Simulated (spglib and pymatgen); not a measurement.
Total pair distribution g(r) of the ideal crystal, all pairs weighted alike, broadened by a Gaussian of σ = 0.08 Å:

| r (Å) | g(r) |
|---|---|
| 2.0 | 0.00 |
| 2.1 | 0.01 |
| 2.2 | 0.25 |
| 2.3 | 1.85 |
| 2.4 | 3.33 |
| 2.5 | 1.68 |
| 2.6 | 0.28 |
| 2.7 | 0.21 |
| 2.8 | 0.80 |
| 2.9 | 0.88 |
| 3.0 | 1.72 |
| 3.1 | 3.24 |
| 3.2 | 2.43 |
| 3.3 | 1.57 |
| 3.4 | 0.75 |
| 3.5 | 0.10 |
| 3.6 | 0.01 |
| 3.7 | 0.07 |
| 3.8 | 0.50 |
| 3.9 | 1.35 |
| 4.0 | 1.91 |
| 4.1 | 1.38 |
| 4.2 | 1.06 |
| 4.3 | 1.07 |
| 4.4 | 0.33 |
| 4.5 | 0.21 |
| 4.6 | 1.21 |
| 4.7 | 2.05 |
| 4.8 | 0.95 |
| 4.9 | 0.19 |
| 5.0 | 0.51 |
| 5.1 | 1.08 |
| 5.2 | 1.30 |
| 5.3 | 0.82 |
| 5.4 | 0.20 |
| 5.5 | 0.21 |
| 5.6 | 0.97 |
| 5.7 | 1.77 |
| 5.8 | 2.16 |
| 5.9 | 1.78 |
| 6.0 | 0.78 |

Problem. Which structure gives this pair distribution?
A) NdSiPt3, P4mm (No. 99), a = b = 4.0976 Å, c = 5.4522 Å, α = β = γ = 90.00°
B) Nd(SiRh)2, I4/mmm (No. 139), a = b = 4.0935 Å, c = 10.1255 Å, α = β = γ = 90.00°
C) NdCoSi3, I4mm (No. 107), a = b = 4.1152 Å, c = 9.5749 Å, α = β = γ = 90.00°
D) NdMnSi2, Cmcm (No. 63), a = 4.0628 Å, b = 17.6908 Å, c = 3.9748 Å, α = β = γ = 90.00°

Solution. D, NdMnSi2, Cmcm (No. 63), a = 4.0628 Å, b = 17.6908 Å, c = 3.9748 Å, α = β = γ = 90.00°

Other candidates: NdCoSi3, DFT-relaxed, Materials Project mp-1069204; NdSiPt3, DFT-relaxed, Materials Project mp-1206778; Nd(SiRh)2, DFT-relaxed, Materials Project mp-3651.

Structure: Materials Project mp-9527, relaxed with DFT. Analysis: spglib and pymatgen, 0.01 Å.
